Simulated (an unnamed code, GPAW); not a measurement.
# H2BrCl (Cm): refractive index against wavelength

The refractive index of H2BrCl (Cm) along x below the direct gap (5.13 eV on the mesh) is read from one computed spectrum, n = √(Re ε). x, y and z are the Cartesian axes of the input cell.

Cell: a, b, c = 4.599, 4.599, 5.376 Å (primitive vectors), 4 atoms.

Method: GPAW 26.7.0, PBE, RPA, k-mesh 7×7×6, local fields up to 60 eV, Lorentzian half width 0.1 eV.

Launch of the response step: `OMP_NUM_THREADS=1 python df.py`. The run took 6.8 min, its band step included, on 1 thread of Arm Neoverse V1, on a shared host.

| wavelength (nm) | photon energy E (eV) | n |
| --- | --- | --- |
| 850 | 1.459 | 1.3341 |
| 700 | 1.771 | 1.3369 |
| 633 | 1.959 | 1.3388 |
| 532 | 2.331 | 1.3434 |
| 450 | 2.755 | 1.3501 |
| 405 | 3.061 | 1.3560 |
| 365 | 3.397 | ? |

In the single-oscillator model n² − 1 = E₀E_d/(E₀² − E²), so 1/(n² − 1) = E₀/E_d − E²/(E₀E_d) is linear in E².

Working, on the rows shown:

| x = E² (eV²) | y = 1/(n² − 1) |
| --- | --- |
| 2.12762 | 1.28234 |
| 3.13716 | 1.27016 |
| 3.83641 | 1.26201 |
| 5.43137 | 1.24266 |
| 7.59115 | 1.21541 |
| 9.37179 | 1.19227 |

Means: x̄ = 5.2493, ȳ = 1.2441. Σ(x − x̄)(y − ȳ) = -0.4809, Σ(x − x̄)² = 38.71. Slope = -0.4809 / 38.71 = -0.01242; intercept = ȳ − slope · x̄ = 1.3093. Turned back into n, the line misses the rows shown by at most 0.00019.

Task: Fill in the last column of the withheld row.

Result: At x = 11.538 the line gives y = 1.166, that is 1.3629. The run gave 1.3638, so the extrapolation is off by 0.00086, 3 % of the range in the table.

Refitted with all rows, the slope is -0.01266 and the intercept 1.3103. These give E₀ = √(intercept/−slope) = 10.18 eV and E_d = E₀/intercept = 7.8 eV; E₀ is 2.0 times the direct gap. The electronic limit at long wavelengths, without lattice vibrations, is n = √(1 + 1/intercept) = 1.328. The structure is a model and need not exist. Excitons are left out; PBE gaps are as a rule too small. The values come from a sum over the points of one k-mesh and carry its error, which grows as the direct gap shrinks. Spin-orbit coupling is left out.
